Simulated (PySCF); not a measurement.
Gas-phase reaction: 2 IBr + 3 C₄H₈ (isobutene) → 2 CH₃I + 2 C₅H₈ (cyclic) + 2 HBr

Method: PySCF energies (xtb for GFN2) plus ideal-gas RRHO corrections (1 bar). † marks an energy on the PBE0/def2-TZVP geometry and frequencies; other levels use their own. MP2 freezes the core. All species are closed-shell singlets. B3LYP is the form with VWN-RPA correlation. I: scalar-relativistic def2 core potential, no spin-orbit coupling. Br: all electrons, no relativistic terms. MP2 isn't extrapolated to the basis-set limit; its ΔH°(298 K) is -53.0 kJ in def2-SVP and -59.9 kJ in def2-TZVPP. The harmonic model lacks anharmonicity and excited electronic states, which grow with temperature; levels with a mode under 35 cm⁻¹ are left out. Internal rotation in C₄H₈ (isobutene) is treated as a harmonic vibration of one conformer, which makes the entropy rough.

| level | ΔE electronic, kJ | ΔH°(298 K), kJ | ΔS°(298 K), J/K | ΔG°(1200 K), kJ |
|---|---|---|---|---|
| B3LYP/def2-TZVP† | 34 | 19 | 98 | -85 |
| BLYP/def2-TZVP† | 51 | 36 | 98 | -68 |
| GFN2-xTB | 61 | 40 | 83 | -46 |
| HF/def2-TZVP† | 9 | -6 | 98 | -110 |
| M06-2X/def2-TZVP† | 19 | 4 | 98 | -100 |
| MP2/def2-SVP† | -38 | -53 | 98 | -157 |
| PBE/def2-TZVP† | 14 | -1 | 98 | -105 |
| PBE0/def2-SVP† | -24 | -38 | 98 | -143 |
| PBE0/def2-TZVP | -5 | -20 | 98 | -124 |
| r2SCAN/def2-TZVP† | 10 | -5 | 98 | -109 |
| ωB97X-V/def2-TZVP† | -9 | -24 | 98 | -129 |
ΔH° is lowest at MP2/def2-SVP† and highest at GFN2-xTB. No reference value is set beside these.
